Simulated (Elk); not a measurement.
# Short convergence ladders for VN (I4mm, 2 atoms in the cell)

```yaml
crystal:
  lattice:
    - [0.00000, 2.08035, 2.08035]
    - [2.08035, 0.00000, 2.08035]
    - [2.08035, 2.08035, 0.00000]
  atoms:
    - { symbol: V, position: [0.01202, 0.01202, 0.98798] }
    - { symbol: N, position: [0.50000, 0.50000, 0.50000] }
```

Base method: PBEsol, all-electron FP-LAPW, Elk's shipped species files, default APW+lo basis (Elk).

Base settings: xctype = 22; rgkmax = 7; stype = 3; swidth = 0.00367493 Ha; ngridk = 7 7 7; rmtscf = 0.85.

Core times come from one kind of shared machine, to one figure; runs under 30 s give none.

**Shifted k-point meshes**

In this ladder: vkloff = 0.5 0.5 0.5.

Only quantities that move along the ladder and can be compared are tabulated.

| ngridk | free energy less the last step's (meV/atom) | core time / last (rough) |
|---|---|---|
| 2 2 2 | -133.94 | – |
| 3 3 3 | -9.32 | – |
| 4 4 4 | -11.88 | – |
| 6 6 6 | -0.17 | – |
| 8 8 8 | 0.52 | 0.1 |
| 10 10 10 | 0.36 | 0.3 |
| 14 14 14 | 0.00 | 1 |

Coarsest ngridk that holds the free energy within 2 meV/atom of the last step, with all finer ones: 6 6 6; the step before is off by 12 meV/atom.

**The k-point mesh at a smearing width of 0.3 eV**

In this ladder: swidth = 0.0110248 Ha.

Only quantities that move along the ladder and can be compared are tabulated.

```csv
ngridk,free energy less the last step's (meV/atom),core time / last (rough)
5 5 5,-11.65,–
7 7 7,-0.85,–
10 10 10,0.10,0.08
15 15 15,0.22,0.2
22 22 22,0.11,0.5
27 27 27,0.00,1
```

Coarsest ngridk that holds the free energy within 2 meV/atom of the last step, with all finer ones: 7 7 7; the step before is off by 12 meV/atom.

**The number of bands**

The mesh stays at the base's, so the ladder's end is converged at best in this setting alone.

Only quantities that move along the ladder and can be compared are tabulated.

```csv
nempty,free energy less the last step's (meV/atom)
0.5 per atom,23.19
1.5 per atom,0.83
4.5 per atom,0.00
15.5 per atom,0.00
```

Coarsest nempty that holds the free energy within 5 meV/atom of the last step, with all finer ones: 1.5 per atom; the step before is off by 23 meV/atom.

On the base run: the starting cell has typed, rounded lattice constants, without a prior relaxation at this level. Its lattice was rescaled by up to half a per cent. One atom was moved a little off its site on purpose. Spin polarisation is off, so a magnetic state, if there is one, cannot be reached. Values depend on the basis (sphere radii, cutoffs, local orbitals), which need not be converged.
